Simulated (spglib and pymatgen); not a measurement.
An unreduced description of a crystal follows.

```yaml
crystal:
  lattice:
    - [4.14176, -7.17375, 0.00000]
    - [0.00000, 0.00000, -4.44334]
    - [4.14176, 7.17375, -4.44334]
  atoms:
    - { symbol: Bi, position: [0.43555, 0.64292, 0.05743] }
    - { symbol: Bi, position: [0.76888, 0.97625, 0.72410] }
    - { symbol: Mn, position: [0.10222, 0.80959, 0.39076] }
    - { symbol: Y, position: [0.86403, 0.30959, 0.39076] }
    - { symbol: Y, position: [0.50353, 0.80959, 0.39076] }
    - { symbol: Y, position: [0.10222, 0.40828, 0.79207] }
    - { symbol: Y, position: [0.34041, 0.07140, 0.62895] }
    - { symbol: Y, position: [0.70091, 0.21090, 0.98945] }
    - { symbol: Y, position: [0.10222, 0.54778, 0.15257] }
```

**Question.** Reduce this cell to its standard setting and name the space group.

**Answer.** Hexagonal, point group -6m2, Pearson symbol hP9; the primitive cell holds 9 atoms. Sites, in one of the equivalent choices of origin:

Space group P-62m (No. 189); a = 8.2835 Å, b = 8.2835 Å, c = 4.4433 Å, α = 90.00°, β = 90.00°, γ = 120.00°

| atom | site | symmetry | x | y | z |
|---|---|---|---|---|---|
| Y | 3g | m2m | 0.7618 | 0.7618 | 0.5000 |
| Y | 3f | m2m | 0.0000 | 0.5987 | 0.0000 |
| Mn | 1a | -62m | 0.0000 | 0.0000 | 0.0000 |
| Bi | 2d | -6.. | 0.3333 | 0.6667 | 0.5000 |

The structure is the DFT-relaxed one (GGA, GGA+U or r2SCAN) of Materials Project entry mp-1205904. Worked out with spglib and pymatgen to 0.01 Å.
